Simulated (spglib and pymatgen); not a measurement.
Film: GaPt3, P4/mbm (No. 127), a = b = 5.5858 Å, c = 3.9375 Å, α = β = γ = 90.00°.

Substrate: Pt, Fm-3m (No. 225), a = b = c = 3.9432 Å, α = β = γ = 90.00°; face (001).

### Question
How well do low-index faces of GaPt3 match Pt (001)? Give a small common cell within about 3 % in length and 1 % in angle.

### Answer
This is not unique; one that fits is lattice matching after Zur and McGill, cells up to 250 Å², about 3 % in length and 1 % in angle, strain as put on the film; geometry alone, chemistry at the interface ignored.

| film face | film meshes | substrate meshes | area (Å²) | side 1 (Å) | side 2 (Å) | angle (°) | strain 1 (%) | strain 2 (%) |
|---|---|---|---|---|---|---|---|---|
| (001) | 1 | 4 | 31.1 | 5.58 | 5.58 | 90.0 | -0.2 | -0.2 |
| (100) | 5 | 14 | 108.8 | 3.94 | 27.60 | 90.0 | +0.1 | -1.2 |
| (110) | 1 | 4 | 31.1 | 3.94 | 7.89 | 90.0 | +0.1 | -0.2 |
| (101) | 2 | 10 | 77.7 | 5.58 | 13.94 | 90.0 | -0.2 | +2.0 |

Pt: Structure: Materials Project mp-126, relaxed with DFT.

Structure: Materials Project mp-1078666, relaxed with DFT. Analysis: spglib and pymatgen, 0.01 Å.
